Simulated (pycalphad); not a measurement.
Source of the numbers: pycalphad with the COST 507 light-alloy database (1999); pressure 1 atm. The database dates from 1999; later assessments differ in places, in temperatures and in the compounds included. Phase fractions are per mole of atoms. Kinetics are ignored, which matters at the lower temperatures.

**Question.** Give the equilibrium state of Zn-0.207Al (wt.%) at 97 °C.

**Answer.** HCP_ZN, fraction 0.996, with 0.04 Al wt.%; FCC_A1, fraction 0.004, with 95.9 Al wt.%.

**Question.** Give the equilibrium state of Zn-0.207Al (wt.%) at 417 °C.

**Answer.** 
```
T = 690.00 K, P = 101325 Pa, N = 1 mol of atoms
G = -33726 J/mol, H = 14817 J/mol, S = 70.35 J/(mol K)  (SER reference)
chemical potentials (J/mol): Zn -33685, Al -41790
phase             fraction      x(Zn)      x(Al)
LIQUID              0.5497     0.9928     0.0072
HCP_ZN              0.4503     0.9977     0.0023
```

FCC_A1 is fcc; HCP_ZN is hcp (Zn).
